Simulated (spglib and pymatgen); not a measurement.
The cell below is in an arbitrary setting: basis, origin, orientation and order of atoms are not standard.

```xyz
28
Lattice="-1.6543 -8.1494 -2.0417 -10.0402 -6.6732 -1.1390 -5.3788 -1.7994 -6.4147" Properties=species:S:1:pos:R:3 pbc="T T T"
Sr    -6.6217    -4.1854    -1.6237
Sr    -1.6016    -0.8488    -1.0542
Zn    -7.6283    -4.9667    -4.9032
Zn    -7.6279   -10.0161    -6.2312
Zn   -12.6482   -10.8280    -6.1367
Zn    -7.6281    -7.4914    -5.5672
Zn    -8.6032    -9.2792    -1.9521
Zn   -11.3146   -10.5776    -3.9065
Zn    -3.1859    -3.9861    -0.8924
Zn    -6.6916    -9.1974    -3.8272
Zn    -8.3078    -6.8865    -3.1203
Zn    -1.5698    -6.2970    -1.5993
Zn    -5.7441    -6.6655    -3.9599
Zn    -5.9163    -5.9274    -6.7666
Zn    -3.6848    -5.5064    -3.0410
Zn    -6.1927    -7.6771    -1.6786
Zn   -11.3567   -12.9208    -5.2606
Zn   -10.0388    -6.5688    -5.1767
Zn    -9.5121    -8.3173    -7.1745
Zn    -3.7274    -2.8002    -3.0671
Zn   -11.6584    -8.4776    -5.5793
Zn   -13.6381   -13.1785    -6.6941
Zn    -5.2140    -4.1943    -4.8482
Zn    -5.2175    -8.4140    -5.9577
Zn   -11.5289   -12.1826    -8.0673
Zn   -13.9398    -8.7353    -7.0128
Zn   -10.0423   -10.7885    -6.2862
Zn    -9.3399    -9.0555    -4.3678
```

Task: Reduce this cell to its standard setting and name the space group.

Result: Cubic, point group m-3m, Pearson symbol cF112; the primitive cell holds 28 atoms. Sites, in one of the equivalent choices of origin:

Space group Fm-3c (No. 226); a = b = c = 12.1093 Å, α = β = γ = 90.00°

```tsv
atom	site	symmetry	x	y	z
Sr	8a	432	0.2500	0.2500	0.2500
Zn	96i	m..	0.0000	0.1200	0.1791
Zn	8b	m-3.	0.0000	0.0000	0.0000
```

The structure is the DFT-relaxed one (GGA, GGA+U or r2SCAN) of Materials Project entry mp-672707. By spglib and pymatgen, symprec 0.01 Å.
